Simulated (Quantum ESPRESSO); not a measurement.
Convergence study of the k-point mesh for BN (P3m1, 4 atoms in the cell)

```yaml
crystal:
  lattice:
    - [2.53725, 0.00000, 0.00000]
    - [-1.26862, 2.19732, 0.00000]
    - [0.00000, 0.00000, 4.19890]
  atoms:
    - { symbol: B, position: [0.66667, 0.33333, 0.51191] }
    - { symbol: B, position: [0.33333, 0.66667, 0.00000] }
    - { symbol: N, position: [0.66667, 0.33333, 0.87500] }
    - { symbol: N, position: [0.33333, 0.66667, 0.37500] }
```

Computed with PBE, PseudoDojo standard norm-conserving (PBE) pseudopotentials (plane waves; Quantum ESPRESSO).

Base settings: ecutwfc = 85 Ry; occupations = smearing; smearing = fd; degauss = 0.0036749 Ry; potentials = {B: B.upf, N: N.upf}; K_POINTS = automatic 11 11 6 0 0 0; conv_thr = 1e-09 Ry.

The second cell is the first with its lattice scaled by 0.98.

Only quantities that move along the ladder and can be compared are tabulated.

The count of work is k-points × plane waves × bands × iterations; it is no time. 

The starting cell has typed, rounded lattice constants, without a prior relaxation at this level. Its lattice was rescaled by up to half a per cent. One atom was moved a little off its site on purpose. In the base run, with a pressure of about 7 GPa the cell is away from its equilibrium volume at this level. In the base run, forces exceed 1 eV/Å. A gap is left out here, as mesh or smearing make it unsure.

| K_POINTS | free energy less the last step's (meV/atom) | energy of the compressed cell less the first (meV/atom) | pressure (GPa) | largest difference of a force vector from the last step's (eV/Å) | count of work / last |
|---|---|---|---|---|---|
| automatic 3 3 2 0 0 0 | 98.31 | 47.88 | 9.30 | 0.241 | 0.0038 |
| automatic 4 4 2 0 0 0 | 20.50 | 44.71 | 7.92 | 0.111 | 0.0055 |
| automatic 4 4 3 0 0 0 | 20.69 | 44.33 | 7.76 | 0.054 | 0.0056 |
| automatic 5 5 3 0 0 0 | 5.06 | 43.65 | 7.47 | 0.016 | 0.0075 |
| automatic 6 6 3 0 0 0 | 1.61 | 43.51 | 7.41 | 0.006 | 0.011 |
| automatic 6 6 4 0 0 0 | 1.10 | 43.48 | 7.40 | 0.005 | 0.015 |
| automatic 7 7 4 0 0 0 | 0.28 | 43.45 | 7.38 | 0.002 | 0.018 |
| automatic 8 8 4 0 0 0 | 0.07 | 43.44 | 7.38 | 0.001 | 0.022 |
| automatic 9 9 5 0 0 0 | 0.02 | 43.43 | 7.38 | 0.000 | 0.031 |
| automatic 10 10 6 0 0 0 | 0.01 | 43.43 | 7.38 | 0.000 | 0.045 |
| automatic 11 11 6 0 0 0 | 0.00 | 43.43 | 7.38 | 0.000 | 0.053 |
| automatic 12 12 6 0 0 0 | 0.00 | 43.43 | 7.38 | 0.000 | 0.063 |
| automatic 13 13 7 0 0 0 | 0.00 | 43.43 | 7.38 | 0.000 | 0.079 |
| automatic 14 14 8 0 0 0 | 0.00 | 43.43 | 7.38 | 0.000 | 0.11 |
| automatic 16 16 8 0 0 0 | 0.00 | 43.43 | 7.38 | 0.000 | 0.13 |
| automatic 17 17 9 0 0 0 | 0.00 | 43.43 | 7.38 | 0.000 | 0.16 |
| automatic 21 21 11 0 0 0 | 0.00 | 43.43 | 7.38 | 0.000 | 0.30 |
| automatic 26 26 14 0 0 0 | 0.00 | 43.43 | 7.38 | 0.000 | 0.56 |
| automatic 32 32 17 0 0 0 | 0.00 | 43.43 | 7.38 | 0.000 | 1.0 |

Coarsest K_POINTS that holds the free energy within 1 meV/atom of the last step, with all finer ones: automatic 7 7 4 0 0 0, at 0.018 of the last step's count of work; the step before is off by 1.1 meV/atom.

Coarsest K_POINTS that holds the energy of the compressed cell less the first within 0.2 meV/atom of the last step, with all finer ones: automatic 6 6 3 0 0 0, at 0.011 of the last step's count of work; the step before is off by 0.22 meV/atom.

Coarsest K_POINTS that holds the pressure within 0.05 GPa of the last step, with all finer ones: automatic 6 6 3 0 0 0, at 0.011 of the last step's count of work; the step before is off by 0.09 GPa.

The energy difference between the two cells stays within 1 meV/atom of the last step's from automatic 4 4 3 0 0 0 on, the total only from automatic 7 7 4 0 0 0 on: much of the error is common to both cells and cancels.

Two neighbours can agree and both be off: automatic 4 4 2 0 0 0 and automatic 4 4 3 0 0 0 differ by 0.19 meV/atom in the free energy, yet lie about 21 meV/atom from the last step.
